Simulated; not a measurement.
PBE against PBE0 for Al(Me)2(OH2), multiplicity 2. Each level is taken at its own relaxed geometries (where no basis is named, def2-TZVP; DFT functionals carry a dispersion term only where D3 is named).

The structure compared is the lowest at PBE0 among those that both levels reach and that pass the checks made (modes over 15 cm⁻¹, clear bonding, no singlet with degenerate open orbitals and, where defined, T1 under 0.022 for singlets or 0.03 for open shells and <S²> within 0.1 of the pure value). Its geometry at PBE0:

```xyz
12

Al     0.3008     0.7601     0.4988
C      1.6134     0.0697    -0.8245
H      1.2360    -0.8119    -1.3601
H      2.5346    -0.2413    -0.3204
H      1.9093     0.8172    -1.5681
C     -0.7164    -0.5753     1.5632
H     -1.0256    -1.4381     0.9577
H     -1.6099    -0.1571     2.0385
H     -0.0947    -0.9692     2.3742
O     -1.2143     1.0977    -0.8876
H     -0.9333     0.8736    -1.7825
H     -1.9999     0.5746    -0.6891
```
Charge 0, spin multiplicity 2.

```json
[
 {"quantity": "lost C–H, C–H, C–H, O–H …; formed Al–H, C–H, C–H, H–O … (bonds: 2 Al–C, 1 Al–H, 1 Al–O, 5 C–H, 2 H–O) (C1) above Al(Me)2(OH2) (Cs) (kcal/mol)", "PBE": "16.3", "PBE0": "14.5", "PBE − PBE0": "+1.8"},
 {"quantity": "mean C–Al bond (Å)", "PBE": "2.000", "PBE0": "1.988", "PBE − PBE0": "+0.012"},
 {"quantity": "mean C–H bond (Å)", "PBE": "1.103", "PBE0": "1.096", "PBE − PBE0": "+0.007"},
 {"quantity": "mean O–Al bond (Å)", "PBE": "2.115", "PBE0": "2.081", "PBE − PBE0": "+0.034"},
 {"quantity": "mean O–H bond (Å)", "PBE": "0.977", "PBE0": "0.964", "PBE − PBE0": "+0.012"},
 {"quantity": "highest mode (cm⁻¹)", "PBE": "3710", "PBE0": "3889", "PBE − PBE0": "-180"},
 {"quantity": "harmonic zero-point energy (kcal/mol)", "PBE": "57.47", "PBE0": "59.45", "PBE − PBE0": "-1.98"}
]
```

Energy differences are electronic, without zero-point terms. The ab initio and DFT runs are unrestricted. Only some starts were tried; other isomers or loose complexes may lie lower. Modes are matched by rank, not by symmetry. 

PBE0 is itself an approximate functional, so these are differences between two approximations. Differences are taken before rounding.
Like structures have the same bonds, angles within 12° and torsions within 30°; open shells and d-metal species must also agree within 0.045 Å and 12 % in the top mode, and such a diatomic may not be both longer by over 0.015 Å and stiffer by over 3 % at one level, to screen out the grossest mismatches of electronic state.
Bonds are judged by distance (1.2 times the sum of covalent radii, 1.32 for bridging hydrogen, 1.5 where pieces are held stiffly; atoms across a flat four-ring of two O, N, S or halogen bridges, and doubly bridged s-block atoms, are not joined).
